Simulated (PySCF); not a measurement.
Gas-phase reaction: 2 As → As₂

Method: PySCF energies (xtb for GFN2) plus ideal-gas RRHO corrections (1 bar). † marks an energy on the PBE0/def2-TZVP geometry and frequencies; other levels use their own. MP2 freezes the core. Open shells (unrestricted): As (multiplicity 4); the rest are closed-shell singlets. GFN2 has no spin-polarisation term. As: all electrons, no relativistic terms. MP2 isn't extrapolated to the basis-set limit; its ΔH°(298 K) is -315.1 kJ in def2-SVP and -364.2 kJ in def2-TZVPP. The harmonic model lacks anharmonicity and excited electronic states, which grow with temperature; levels with a mode under 35 cm⁻¹ are left out.

```json
[
 {"level": "BLYP/def2-TZVP†", "ΔE electronic, kJ": "-421", "ΔH°(298 K), kJ": "-422", "ΔS°(298 K), J/K": "-108", "ΔG°(2500 K), kJ": "-135"},
 {"level": "GFN2-xTB", "ΔE electronic, kJ": "-668", "ΔH°(298 K), kJ": "-668", "ΔS°(298 K), J/K": "-109", "ΔG°(2500 K), kJ": "-380"},
 {"level": "HF/def2-TZVP†", "ΔE electronic, kJ": "-51", "ΔH°(298 K), kJ": "-51", "ΔS°(298 K), J/K": "-108", "ΔG°(2500 K), kJ": "235"},
 {"level": "MP2/def2-TZVPP†", "ΔE electronic, kJ": "-364", "ΔH°(298 K), kJ": "-364", "ΔS°(298 K), J/K": "-108", "ΔG°(2500 K), kJ": "-78"},
 {"level": "PBE/def2-TZVP†", "ΔE electronic, kJ": "-412", "ΔH°(298 K), kJ": "-412", "ΔS°(298 K), J/K": "-108", "ΔG°(2500 K), kJ": "-126"},
 {"level": "PBE0/def2-SVP†", "ΔE electronic, kJ": "-358", "ΔH°(298 K), kJ": "-359", "ΔS°(298 K), J/K": "-108", "ΔG°(2500 K), kJ": "-72"},
 {"level": "PBE0/def2-TZVP", "ΔE electronic, kJ": "-363", "ΔH°(298 K), kJ": "-363", "ΔS°(298 K), J/K": "-108", "ΔG°(2500 K), kJ": "-77"},
 {"level": "LDA/def2-TZVP†", "ΔE electronic, kJ": "-514", "ΔH°(298 K), kJ": "-514", "ΔS°(298 K), J/K": "-108", "ΔG°(2500 K), kJ": "-228"},
 {"level": "ωB97X-V/def2-TZVP†", "ΔE electronic, kJ": "-387", "ΔH°(298 K), kJ": "-387", "ΔS°(298 K), J/K": "-108", "ΔG°(2500 K), kJ": "-101"}
]
```
ΔH° is lowest at GFN2-xTB and highest at HF/def2-TZVP†. No reference value is set beside these.
